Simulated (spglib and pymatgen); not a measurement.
An unreduced description of a crystal follows.

```yaml
crystal:
  lattice:
    - [1.95571, 1.95571, 6.21802]
    - [1.95571, -1.95571, 6.21802]
    - [5.86713, -1.95571, -6.21802]
  atoms:
    - { symbol: Dy, position: [0.06482, 0.36970, 0.19894] }
    - { symbol: Dy, position: [0.56482, 0.36970, 0.69894] }
    - { symbol: Dy, position: [0.22772, 0.69550, 0.03604] }
    - { symbol: Dy, position: [0.72772, 0.69550, 0.53604] }
    - { symbol: O, position: [0.52127, 0.78260, 0.24249] }
    - { symbol: O, position: [0.27127, 0.28260, 0.49249] }
    - { symbol: O, position: [0.77127, 0.28260, 0.99249] }
    - { symbol: O, position: [0.02127, 0.78260, 0.74249] }
    - { symbol: Te, position: [0.89627, 0.03260, 0.36749] }
    - { symbol: Te, position: [0.39627, 0.03260, 0.86749] }
```

Q: Find the space group, the conventional cell and the occupied Wyckoff positions.

A: Tetragonal, point group 4/mmm, Pearson symbol tI10; the primitive cell holds 5 atoms. Sites, in one of the equivalent choices of origin:

Space group I4/mmm (No. 139); a = 3.9114 Å, b = 3.9114 Å, c = 12.4360 Å, α = 90.00°, β = 90.00°, γ = 90.00°

| atom | site | symmetry | x | y | z |
|---|---|---|---|---|---|
| Dy | 4e | 4mm | 0.0000 | 0.0000 | 0.3371 |
| Te | 2a | 4/mmm | 0.0000 | 0.0000 | 0.0000 |
| O | 4d | -4m2 | 0.0000 | 0.5000 | 0.2500 |

The structure is the DFT-relaxed one (GGA, GGA+U or r2SCAN) of Materials Project entry mp-16037. (spglib and pymatgen; tolerance 0.01 Å.)
